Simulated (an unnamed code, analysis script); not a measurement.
# Energy of spin spirals in CrBr2

Does a spiral lie below the collinear start of CrBr2, and how stiff are the moments?

Calculated with the unnamed code; PBE, PAW set soft_2.

### Step 1. Set-up

The structure is monoclinic, space group C2/m (No. 12). The conventional cell has a = 7.489 Å, b = 3.662 Å, c = 6.507 Å, α = 90.00°, β = 96.41°, γ = 90.00°. Cr has 6 Br at 2.55 to 3.20 Å nearest. Br has 3 Cr at 2.55 to 3.20 Å nearest. Farther neighbours and most contacts between anions are not listed.

The cell comes from the Materials Project, a database of computed structures, and the real compound, where it exists, may take another one.

### Step 2. Starting state

A collinear run comes first: it shows whether moments survive, and how large they are.

input.yaml reads:

```yaml
crystal:
  lattice:
    - [3.744669, -1.831055, 0.0]
    - [3.744669, 1.831055, 0.0]
    - [-0.726847, 0.0, 6.465946]
  atoms:
    - { symbol: Cr, position: [0.0, 0.0, 0.0], spin: 3.0 }
    - { symbol: Br, position: [0.645774, 0.645774, 0.233228] }
    - { symbol: Br, position: [0.354226, 0.354226, 0.766772] }
magnetization:
  spin_polarized: true
kpoints:
  mp_grid: { grid: [8, 8, 4] }
hamiltonian:
  xc: pbe
scf:
  occupations: { method: fermi_dirac, width: 0.05 }
  max_iter: 120
  convergence: { dr2_threshold: 1.0e-08 }
output:
  write_density: true
  write_potential: true
  elf: true
  volumetric_format: npy
```

On the command line:

```console
$ dft run input.yaml --threads 1 --pin off --max-ram 2048MiB --backend cpu --events-out ev --progress --plain --runs-dir out
```

Numbers of over 12 decimals in the logs are rounded to 6 here.

The program printed:

```text
Engine: dft, aarch64-unknown-linux-gnu
Pseudopotentials: kind: paw
Pseudopotential: Cr, paw, valence charge 14, recommended cutoff 420 eV (normal), Cr.paw
Pseudopotential: Br, paw, valence charge 7, recommended cutoff 420 eV (normal), Br.paw
Functional definition: PBE
  parameter kappa = 0.804
  parameter beta = 0.066725
  exchange = pbe_x(kappa = kappa, mu = beta*pi^2/3)
  correlation = pbe_c(beta = beta)
Crystal: 3 atoms, lattice volume = 88.670 Å³
Basis set: ecut = 420 eV, 1723 PW (Γ)
Bands: 20, of which v1, the nominal top of the filled ones, is band 14 counted from 1 (13 counted from 0)
Symmetry: 4 space group operations
Space group: C2/m (ITA 12), of the structure as read, at distance tolerance 4.5e-5 Å
Magnetic group: BNS 12.58 (UNI 65), of the structure as read, at distance tolerance 4.5e-5 Å
k-points: 78 of 256
Non-local potential: Cr, projectors of the file, l = 0: 3, l = 1: 2, l = 2: 3, l = 3: 1
Non-local potential: Br, projectors of the file, l = 0: 2, l = 1: 2, l = 2: 2
PAW form: soft (Blöchl's): semilocal exchange-correlation on the pseudo side does not see the compensation charge
PAW one-centre angular grid: Cr, 590 points (default); XC on 64 Gauss nodes
PAW one-centre angular grid: Br, 110 points (default); XC on 64 Gauss nodes
Initial density: superposition of atomic densities (chi_scale 0.1, normalization cell, long waves kept (reshape's long-wave potential 0.18 eV rms))
Starting moments: Σ|m| = 3 μB on 1 of 3 sites
Initial wavefunctions: pseudopotential atomic-orbital guess
Functional: x = pbe(κ = 0.804, μ = 0.219515), c = pbe(β = 0.066725)
SCF iter   1: F=—  HF=-8947.715659 eV  |F-HF|=—  |Δ(HF+E_count)|=         —  Δρ=8.37e-2 (↑8.37e-2 ↓2.64e-2)  dr2=7.83e0  dr2_m=2.20e0  M=4.000 μB ∫|m|=4.304 μB  β_m=0.30  ethr=3.10e-3  ⟨swp⟩=6.2  Hψ=15475  notcnv=0
Mixer restart at iter 1: flushing history
preconditioner: auto → Resta (q_TF=auto, 2.251 Å⁻¹)  ε∞=5.0  [insulator: Δε(μ)=0.330 eV  Ē_g=8.769 eV  σ=0.050 eV  W_gap=0.93  n_scr=22 (ndim 8)  ℏωp=17.6 eV  f_vac=0.077  D(μ)=0.05/eV (n_scr^D=0)  ε∞_Penn≈5.0]
spin=Collinear: Resta preconditioning applied to the charge; magnetization (m = ρ↑ − ρ↓) channel mixes plain (no charge-response kernel on spin).
SCF iter   2: F=—  HF=-8946.263667 eV  |F-HF|=—  |Δ(HF+E_count)|=    1.45e0  Δρ=3.73e-2 (↑3.73e-2 ↓2.48e-2)  dr2=1.33e0  dr2_m=7.04e-1  M=4.000 μB ∫|m|=4.221 μB  β_m=0.41  ethr=3.10e-3  ⟨swp⟩=3.0  Hψ=7794  notcnv=0  defer=210
SCF iter   3: F=—  HF=-8945.962946 eV  |F-HF|=—  |Δ(HF+E_count)|=   3.01e-1  Δρ=1.45e-2 (↑1.45e-2 ↓1.26e-2)  dr2=1.64e-1  dr2_m=1.26e-1  M=4.000 μB ∫|m|=4.203 μB  β_m=0.55  ethr=3.10e-3  ⟨swp⟩=2.1  Hψ=4827  notcnv=0  defer=210
SCF iter   4: F=—  HF=-8946.010945 eV  |F-HF|=—  |Δ(HF+E_count)|=   4.80e-2  Δρ=2.88e-3 (↑2.88e-3 ↓2.16e-3)  dr2=2.70e-2  dr2_m=5.51e-4  M=4.000 μB ∫|m|=4.196 μB  β_m=0.73  ethr=5.85e-4  ⟨swp⟩=2.3  Hψ=5170  notcnv=0  defer=210
SCF iter   5: F=—  HF=-8946.019492 eV  |F-HF|=—  |Δ(HF+E_count)|=   8.55e-3  Δρ=5.25e-4 (↑5.25e-4 ↓3.82e-4)  dr2=8.58e-4  dr2_m=5.44e-5  M=4.000 μB ∫|m|=4.199 μB  β_m=0.87  ethr=9.66e-5  ⟨swp⟩=2.3  Hψ=5159  notcnv=0  defer=210
SCF iter   6: F=—  HF=-8946.020251 eV  |F-HF|=—  |Δ(HF+E_count)|=   7.59e-4  Δρ=2.93e-4 (↑2.93e-4 ↓2.15e-4)  dr2=3.08e-4  dr2_m=3.20e-6  M=4.000 μB ∫|m|=4.199 μB  β_m=0.93  ethr=3.07e-6  ⟨swp⟩=2.0  Hψ=5393  notcnv=0  defer=206
SCF iter   7: F=—  HF=-8946.020381 eV  |F-HF|=—  |Δ(HF+E_count)|=   1.30e-4  Δρ=9.64e-5 (↑9.64e-5 ↓3.49e-5)  dr2=1.51e-5  dr2_m=1.73e-6  M=4.000 μB ∫|m|=4.197 μB  β_m=0.97  ethr=1.10e-6  ⟨swp⟩=2.2  Hψ=4414  notcnv=0  defer=206
SCF iter   8: F=—  HF=-8946.020402 eV  |F-HF|=—  |Δ(HF+E_count)|=   2.05e-5  Δρ=3.65e-5 (↑3.65e-5 ↓1.89e-5)  dr2=3.20e-6  dr2_m=8.11e-8  M=4.000 μB ∫|m|=4.197 μB  β_m=0.98  ethr=5.38e-8  ⟨swp⟩=2.0  Hψ=4368  notcnv=0  defer=206
SCF iter   9: F=—  HF=-8946.020403 eV  |F-HF|=—  |Δ(HF+E_count)|=   9.78e-7  Δρ=3.69e-6 (↑3.25e-6 ↓3.69e-6)  dr2=4.42e-8  dr2_m=3.88e-9  M=4.000 μB ∫|m|=4.197 μB  β_m=0.99  ethr=1.14e-8  ⟨swp⟩=2.4  Hψ=4666  notcnv=0  defer=206
SCF iter  10: F=—  HF=-8946.020403 eV  |F-HF|=—  |Δ(HF+E_count)|=   1.39e-7  Δρ=2.98e-6 (↑2.98e-6 ↓1.28e-6)  dr2=1.70e-8  dr2_m=8.17e-10  M=4.000 μB ∫|m|=4.197 μB  β_m=0.98  ethr=1.58e-10  ⟨swp⟩=2.1  Hψ=4576  notcnv=0  defer=206
SCF iter  11: F=-8946.020403 eV  HF=-8946.020403 eV  |F-HF|=4.42e-10  |Δ(HF+E_count)|=   1.51e-8  Δρ=3.34e-7 (↑3.34e-7 ↓2.53e-7)  dr2=4.45e-10  dr2_m=5.87e-12  M=4.000 μB ∫|m|=4.197 μB  ethr=3.57e-11  ⟨swp⟩=6.5  Hψ=10221  notcnv=0
SCF 1 converged in 11 iterations: F = -8946.020403 eV  dr2 = 4.45e-10
  greatest PAW one-centre occupation: 1.000 electrons in one spin orbital (limit 2), on the Cr atom at site 0 (counted from 0), in its partial waves of l = 0
SCF converged after 11 iterations
Magnetization: 4.0000 μB (16.0000 up, 12.0000 down)
Absolute magnetization: 4.1937 μB (∫|ρ↑−ρ↓|, with the PAW one-centre terms)
Spin contamination: 0.0348 ħ² per cell (⟨S²⟩ above its minimum at these occupations)
Per-site moments (μB) at R_I (Å): [(3.506026, 1.049847), (-0.015203, 1.049847), (-0.015203, 1.049847)]
Free energy (F): -8946.020403 eV
Harris-Foulkes:  -8946.020403 eV  (|F-HF|=4.42e-10)
Internal energy: -8946.020161 eV  (E = F + TS)
E sigma→0 (E₀):  -8946.020282 eV
Entropy (-TS):   -0.000242 eV (-0.081 meV/atom)
Fermi energy:    4.940431 eV
--- Per-component energies (eV) ---
  E_band       = -373.580123
  E_kinetic    = 606.808504
  E_local      = -3157.883225  (includes V_loc(G=0)·N_el)
  E_nonlocal   = 226.695651
  E_hartree    = 1300.940700
  E_xc         = -665.284440
  E_vxc        = -380.676150  (∫ρ·V_xc dr)
  E_paw        = -5693.961388  (= ΣΔE_a)
  E_vpaw       = -270.407376  (= ΣTr[D̂ρ^β])
  E_aug_tail   = 0.000352  (compensation charges beyond the density's cutoff)
  E_ewald      = -1563.336315
  E_smearing   = -0.000242  (= −TS)
  E_closure    = 0.000000  (closes the sum)
  Σ components = -8946.020403   (vs F -8946.020403, Δ=0.00e0)
--- Band table (eV; the first three rows and the last of 156) ---
  k-point 0 ↑: bands = [... 10 lower, 2.2870, 2.3662, 3.1246, 3.6006, 3.7313, 4.5402, 5.7134, 7.2700, ... 2 higher]
  k-point 1 ↑: bands = [... 10 lower, 2.2489, 2.2564, 3.1617, 3.6000, 3.7369, 4.5778, 5.7528, 7.8189, ... 2 higher]
  k-point 2 ↑: bands = [... 10 lower, 2.2170, 2.2256, 3.1767, 3.5994, 3.7406, 4.6090, 5.7921, 8.4868, ... 2 higher]
  k-point 77 ↓: bands = [... 10 lower, 1.9268, 1.9847, 6.1409, 7.2235, 7.5099, 7.5754, 7.9041, 9.3496, ... 2 higher]
```

Wall time 17 s (1 thread of Arm Neoverse V2, shared host); peak memory 0.51 GiB.

Spin moment in the atom's sphere by atom:

| atom | spin moment in the atom's sphere (μB) |
| --- | --- |
| Cr1 | 3.51 |
| Br2 | -0.02 |
| Br3 | -0.02 |

Tables count atoms from 1; parts of the log count from 0.

The run ends ferromagnetic, with a net moment of 4 μB a cell. With one Cr atom carrying the moment, parallel order of its images is forced by the cell, not found.

Spin density in the ac plane of the conventional cell at fractional y = 0.000, with atoms of Cr and Br within 0.2 Å of it.

Ten even steps from '_' (0.0 e/Å³) to '@' (4.7 e/Å³), each cell a mean:
```
##--__________________________________::**
::..__________________________________..::
__________________________________________
__________________________________________
__________________________________________
__________________________________________
__________________________________________
__________________________________________
__________________________________________
__________________________________________
__________________________________________
__________________________________________
__________________________________________
__________________________________________
__________________________________________
..________________________________________
==::__________________________________..--
@@==..________________________________::##
```
Columns run along a (7.5 Å), rows up along c (6.5 Å), edges of the conventional cell, whose origin can differ from the input's. Atoms in or near the plane, at fractional coordinates: Cr at (0.00, 0.00), Br at (0.65, 0.23), Br at (0.35, 0.77).

Valence density in the ac plane of the conventional cell at fractional y = 0.000, with atoms of Cr and Br within 0.2 Å of it. It is the smooth field of the valence electrons, not physical close to the nuclei.

Ten steps, logarithmic in the rise over the least value, from '0' (0 e/Å³) to '9' (19 e/Å³), each cell a mean:
```
973101112110000000268
641112233211000000146
210113434321000000112
000123323431000000000
000123323421000000000
000023444320000000000
000012333210000000000
000001111000000000000
000000000000000000000
000000000000001000000
000000000001122210000
000000000012333321000
000000000013433431000
000000000023312431000
111000000023333421001
431100000013343321113
863100000012222110147
984100000011111000269
```
Columns run along a (7.5 Å), rows up along c (6.5 Å), edges of the conventional cell, whose origin can differ from the input's. Atoms in or near the plane, at fractional coordinates: Cr at (0.00, 0.00), Br at (0.65, 0.23), Br at (0.35, 0.77).

ELF in the ac plane of the conventional cell at fractional y = 0.000, with atoms of Cr and Br within 0.2 Å of it. It is the smooth field of the valence electrons, not physical close to the nuclei.

Values, 10 rows by 16 columns, each cell a mean:
```
0.75 0.44 0.17 0.26 0.57 0.71 0.68 0.52 0.25 0.11 0.09 0.06 0.06 0.13 0.37 0.73
0.22 0.15 0.24 0.69 0.81 0.46 0.47 0.78 0.61 0.19 0.03 0.02 0.05 0.09 0.12 0.20
0.06 0.08 0.42 0.84 0.71 0.16 0.32 0.82 0.70 0.23 0.02 0.02 0.03 0.06 0.07 0.07
0.01 0.04 0.35 0.74 0.86 0.84 0.87 0.81 0.49 0.09 0.01 0.01 0.01 0.02 0.03 0.02
0.00 0.01 0.06 0.25 0.48 0.59 0.53 0.29 0.06 0.06 0.11 0.08 0.03 0.01 0.01 0.00
0.01 0.01 0.01 0.01 0.02 0.03 0.03 0.06 0.33 0.63 0.74 0.69 0.50 0.21 0.03 0.00
0.03 0.03 0.03 0.02 0.01 0.01 0.06 0.42 0.79 0.85 0.72 0.82 0.84 0.57 0.12 0.02
0.09 0.09 0.08 0.05 0.02 0.01 0.12 0.56 0.82 0.44 0.04 0.46 0.86 0.58 0.14 0.08
0.34 0.21 0.11 0.07 0.03 0.02 0.09 0.40 0.73 0.70 0.58 0.79 0.73 0.31 0.16 0.28
0.86 0.58 0.20 0.09 0.09 0.16 0.16 0.15 0.30 0.51 0.59 0.50 0.25 0.15 0.38 0.76
```
Columns run along a (7.5 Å), rows up along c (6.5 Å), edges of the conventional cell, whose origin can differ from the input's. Atoms in or near the plane, at fractional coordinates: Cr at (0.00, 0.00), Br at (0.65, 0.23), Br at (0.35, 0.77).

Each spiral starts from these moments, tilted 90° from the rotation axis z (a flat spiral); sizes are free, while the program holds flat spirals in their plane. Spin–orbit coupling is switched off, so the energy does not depend on how the axis lies in the crystal. The folder named start holds the saved collinear state, from which each run begins.

### Step 3. q = (0, 0, 0)

The reference is the same input at q = 0, so that basis and exchange-correlation form match those at other q. Every q is chosen so that q/2 is a mesh vector: every spiral then samples the k-points of q = 0, and much mesh noise cancels.

input.yaml, the sections that differ from step 2:

```yaml
crystal:
  lattice:
    - [3.744669, -1.831055, 0.0]
    - [3.744669, 1.831055, 0.0]
    - [-0.726847, 0.0, 6.465946]
  atoms:
    - { symbol: Cr, position: [0.0, 0.0, 0.0], spin: 3.51, spin_axis: [1.0, 0.0, 0.0] }
    - { symbol: Br, position: [0.645774, 0.645774, 0.233228] }
    - { symbol: Br, position: [0.354226, 0.354226, 0.766772] }
basis:
  ecutwfc: 420.0
magnetization:
  noncollinear: true
  spin_spiral: { q: [0.0, 0.0, 0.0] }
checkpoint:
  read: start
# kpoints, hamiltonian, scf: as in step 2
# output: removed
```

The program printed:

```text
Warning: checkpoint.read: spin treatment differs: saved collinear, current noncollinear; the saved charge density seeds this run and the saved magnetisation is carried along the axis that this deck's starting moments share; the saved density holds an absolute magnetisation of 4.2e0 μB; saved orbitals and DFT+U occupations are not carried; the saved PAW projector densities are carried along that axis
Warning: checkpoint.read: magnetization.spin_spiral differs: saved none, current q = [0, 0, 0]; the saved state is no spin spiral's: the SCF starts from none of its orbitals and from its density, each atom's moment turned about z as a whole to its place on this deck's spiral. A spiral's own state at q: [0, 0, 0] serves better
[...]
Crystal: 3 atoms, lattice volume = 88.670 Å³
Basis set: ecut = 420 eV, 1723 PW (Γ)
Bands: 36, of which v1, the nominal top of the filled ones, is band 28 counted from 1 (27 counted from 0)
Symmetry: 4 space group operations
k-points: 78 of 256
Spin spiral: q = (0, 0, 0) of the reciprocal vectors; moments are told in the frame that turns with it, a site's in that at the site
[...]
Starting moments: Σ|m| = 3.51 μB on 1 of 3 sites; this step starts from the density that it was given
[...]
iter 1 solved again at ethr=3.98e-7 eV; its pass at ethr=3.10e-3 eV (dr2=1.11e-4 eV) is discarded
SCF iter   1: F=—  HF=-8946.020430 eV  |F-HF|=—  |Δ(HF+E_count)|=         —  Δρ=7.92e-7  dr2=5.39e-10  dr2_m=4.04e-11  ethr=3.98e-7  |M|=4.00e0 ∫|m|=4.20e0 μB  |m|>n=0.0e0 m-floor=0.0e0 τ_xc=1.3e-14 mc-row=0.0e0  β_m=0.30  ⟨swp⟩=3.8  Hψ=20613  notcnv=0
eigensolver tolerance schedule: the retry pair's looser diagonalisation over-reported the residual by 206577.58 of it (diagonalisation noise at an unbounded share of the residual, at the tolerance the schedule requests for it); recorded, not acted on — ethr = c·dr2/N_el stays at c = 1.0e-1
[...]
spin=Noncollinear: Resta preconditioning applied to the charge; magnetization (m_x, m_y, m_z) channels mix plain (no charge-response kernel on spin).
SCF iter   2: F=—  HF=-8946.020403 eV  |F-HF|=—  |Δ(HF+E_count)|=   2.72e-5  Δρ=5.59e-7  dr2=4.57e-10  dr2_m=6.20e-12  ethr=1.92e-12  |M|=4.00e0 ∫|m|=4.20e0 μB  |m|>n=0.0e0 m-floor=0.0e0 τ_xc=6.2e-9 mc-row=0.0e0  β_m=0.30  ⟨swp⟩=5.0  Hψ=10582  notcnv=0
SCF iter   3: F=-8946.020403 eV  HF=-8946.020403 eV  |F-HF|=2.60e-10  |Δ(HF+E_count)|=  8.37e-11  Δρ=3.67e-7  dr2=2.08e-10  dr2_m=2.36e-12  ethr=1.63e-12  |M|=4.00e0 ∫|m|=4.20e0 μB  |m|>n=0.0e0 m-floor=0.0e0 τ_xc=1.7e-9 mc-row=0.0e0  ⟨swp⟩=1.0  Hψ=5956  notcnv=0
SCF 1 converged in 3 iterations: F = -8946.020403 eV  dr2 = 2.08e-10
[...]
SCF converged after 3 iterations
Magnetization: |M| = 4.0000 μB,  M = (+4.0000, +0.0000, +0.0000) μB
Absolute magnetization: 4.1937 μB (∫|m|, with the PAW one-centre terms)
  site 0: m = (+3.5060, +0.0000, +0.0000) μB, |m| = 3.5060 μB  (R = 1.05 Å)
  site 1: m = (-0.0152, -0.0000, +0.0000) μB, |m| = 0.0152 μB  (R = 1.05 Å)
  site 2: m = (-0.0152, -0.0000, +0.0000) μB, |m| = 0.0152 μB  (R = 1.05 Å)
Free energy (F): -8946.020403 eV
[...]
Internal energy: -8946.020161 eV  (E = F + TS)
E sigma→0 (E₀):  -8946.020282 eV
Entropy (-TS):   -0.000242 eV (-0.081 meV/atom)
Fermi energy:    4.940426 eV
[...]
```

Wall time 37 s (1 thread); peak memory 0.69 GiB.

The largest moment is 3.51 μB, against 3.51 μB in the collinear run.

(Continued in part 2 of 2.)

[Logs and program files are shortened in this print: banners, set-up blocks, solver, clock and traceback lines can be left out without a mark of their own.]

[Logs are printed without paths, hosts, clocks, repeated set-up lines and the standing remarks that a program may print on its own settings, such as how far it seeks lower states.]

[Hosts, paths, dates, database ids (printed as entryN), source tags and the programs' standing remarks are cut or masked in the printed files.]
